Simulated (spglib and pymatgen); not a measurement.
Space group P4/nmm, origin choice 1 (No. 129); a = b = 7.1445 Å, c = 5.1744 Å, α = β = γ = 90.00°

| atom | site | symmetry | x | y | z |
|---|---|---|---|---|---|
| Ce | 2c | 4mm | 0.0000 | 0.5000 | 0.2171 |
| Ce | 2a | -4m2 | 0.0000 | 0.0000 | 0.0000 |
| Zn | 8j | ..m | 0.3165 | 0.1835 | 0.2949 |
| Ru | 2b | -4m2 | 0.5000 | 0.5000 | 0.5000 |

Q: How many optical modes are there at Γ, of which symmetry, and which show in IR and Raman spectra?

A: Point group 4/mmm, 14 atoms in the primitive cell, 42 modes. Γ = 3A1g + A2g + 3B1g + 2B2g + 6Eg + A1u + 5A2u + 2B1u + B2u + 6Eu. Acoustic: A2u + Eu. IR active: 4A2u + 5Eu. Raman active: 3A1g + 3B1g + 2B2g + 6Eg. Silent: A2g + A1u + 2B1u + B2u. (Labels as in phonopy's character tables, standard setting.)

The structure is the DFT-relaxed one (GGA, GGA+U or r2SCAN) of Materials Project entry mp-606377. Worked out with spglib and pymatgen to 0.01 Å.
